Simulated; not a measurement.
**Au in Fd-3m**

Space group Fd-3m, origin choice 1 (No. 227); a = b = c = 6.1644 Å, α = β = γ = 90.00°

```
atom  site  symmetry       x       y       z
----  ----  --------  ------  ------  ------
Au      8a      -43m  0.0000  0.0000  0.0000
```

In a 2×2×2 supercell of the conventional cell, repeated periodically, the Au atom at (0.0000, 0.0000, 0.0000) of the first cell is replaced by Sc; no atom relaxes.

**Question.** Which space group has the crystal after this change?

**Answer.** Cubic, point group -43m (order 24, from 48), Pearson symbol cP64. Sites in one of the equivalent settings:

Space group P-43m (No. 215); a = 12.3288 Å, b = 12.3288 Å, c = 12.3288 Å, α = 90.00°, β = 90.00°, γ = 90.00°

| atom | site | symmetry | x | y | z |
|---|---|---|---|---|---|
| Au | 12i | ..m | 0.0000 | 0.2500 | 0.2500 |
| Au | 12i | ..m | 0.2500 | 0.2500 | 0.5000 |
| Au | 4e | .3m | 0.1250 | 0.1250 | 0.1250 |
| Au | 12i | ..m | 0.1250 | 0.1250 | 0.6250 |
| Au | 12i | ..m | 0.1250 | 0.3750 | 0.3750 |
| Au | 4e | .3m | 0.6250 | 0.6250 | 0.6250 |
| Sc | 1a | -43m | 0.0000 | 0.0000 | 0.0000 |
| Au | 3d | -42.m | 0.0000 | 0.0000 | 0.5000 |
| Au | 3c | -42.m | 0.0000 | 0.5000 | 0.5000 |
| Au | 1b | -43m | 0.5000 | 0.5000 | 0.5000 |

Relaxed structure: PBE, not spin-polarised, no dispersion term. This is a model phase: the elements were set into a structure type, and it need not exist. Analysis: spglib and pymatgen, 0.01 Å.
